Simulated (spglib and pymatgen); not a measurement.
Total pair distribution g(r) of the ideal crystal, all pairs weighted alike, broadened by a Gaussian of σ = 0.08 Å:

| r (Å) | g(r) |
|---|---|
| 2.2 | 0.00 |
| 2.3 | 0.03 |
| 2.4 | 0.47 |
| 2.5 | 1.61 |
| 2.6 | 1.91 |
| 2.7 | 1.17 |
| 2.8 | 0.52 |
| 2.9 | 1.48 |
| 3.0 | 3.22 |
| 3.1 | 3.24 |
| 3.2 | 2.62 |
| 3.3 | 1.69 |
| 3.4 | 0.39 |
| 3.5 | 0.21 |
| 3.6 | 0.97 |
| 3.7 | 1.27 |
| 3.8 | 0.47 |
| 3.9 | 0.12 |
| 4.0 | 0.35 |
| 4.1 | 1.05 |
| 4.2 | 1.53 |
| 4.3 | 0.94 |
| 4.4 | 0.71 |
| 4.5 | 0.56 |
| 4.6 | 0.23 |
| 4.7 | 0.12 |
| 4.8 | 0.34 |
| 4.9 | 1.08 |
| 5.0 | 1.17 |
| 5.1 | 1.09 |
| 5.2 | 1.73 |
| 5.3 | 1.73 |
| 5.4 | 1.10 |
| 5.5 | 1.19 |
| 5.6 | 1.40 |
| 5.7 | 0.92 |
| 5.8 | 1.30 |
| 5.9 | 1.73 |
| 6.0 | 0.89 |

Question: Pick the candidate that matches the pair distribution.
A. Li2(TmGe)3, Cmcm (No. 63), a = 4.2018 Å, b = 10.9678 Å, c = 14.0448 Å, α = β = γ = 90.00°
B. TmCoGe2, Cmcm (No. 63), a = 4.0627 Å, b = 16.4910 Å, c = 4.0687 Å, α = β = γ = 90.00°
C. Tm4Ge6Os7, Im-3m (No. 229), a = b = c = 8.2764 Å, α = β = γ = 90.00°
D. LiTmSn, P6₃mc (No. 186), a = b = 9.2446 Å, c = 7.1973 Å, α = β = 90.00°, γ = 120.00°

Answer: A, Li2(TmGe)3, Cmcm (No. 63), a = 4.2018 Å, b = 10.9678 Å, c = 14.0448 Å, α = β = γ = 90.00°

Other candidates: LiTmSn, DFT-relaxed, Materials Project mp-18189; TmCoGe2, DFT-relaxed, Materials Project mp-1079861; Tm4Ge6Os7, DFT-relaxed, Materials Project mp-1190044.

Structure: Materials Project mp-1188157, relaxed with DFT. Worked out with spglib and pymatgen to 0.01 Å.
